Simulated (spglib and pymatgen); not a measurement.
Simulated powder pattern, Cu Kα, λ = 1.54184 Å (kinematic, ideal powder, no thermal factors, no anomalous dispersion; the 14 strongest lines at most, above 1 %, up to 2θ = 90°):

| 2θ (°) | I/Imax (%) |
|---|---|
| 16.44 | 23 |
| 20.06 | 66 |
| 23.15 | 100 |
| 23.48 | 35 |
| 24.56 | 67 |
| 28.78 | 24 |
| 29.83 | 15 |
| 36.09 | 16 |
| 38.10 | 12 |
| 40.20 | 12 |
| 40.78 | 12 |
| 44.06 | 13 |
| 47.32 | 11 |
| 54.21 | 12 |

Problem. Pick the candidate that matches the pattern.
A) ReO2F3, P2₁/c (No. 14), a = 5.4597 Å, b = 4.8940 Å, c = 12.5596 Å, α = γ = 90.00°, β = 98.96°
B) Tm6ReO12, R-3, hexagonal axes (No. 148), a = b = 9.6158 Å, c = 9.1273 Å, α = β = 90.00°, γ = 120.00°
C) WOF3, P2₁2₁2₁ (No. 19), a = 4.9704 Å, b = 5.5478 Å, c = 9.1645 Å, α = β = γ = 90.00°
D) ReO3F, P2/c (No. 13), a = 6.8097 Å, b = 6.0850 Å, c = 10.4749 Å, α = γ = 90.00°, β = 90.25°

Solution. A, ReO2F3, P2₁/c (No. 14), a = 5.4597 Å, b = 4.8940 Å, c = 12.5596 Å, α = γ = 90.00°, β = 98.96°

Other candidates: Tm6ReO12, DFT-relaxed, Materials Project mp-10342; ReO3F, DFT-relaxed, Materials Project mp-573051; WOF3, DFT-relaxed, Materials Project mp-753398.

Structure: Materials Project mp-556419, relaxed with DFT. By spglib and pymatgen, symprec 0.01 Å.
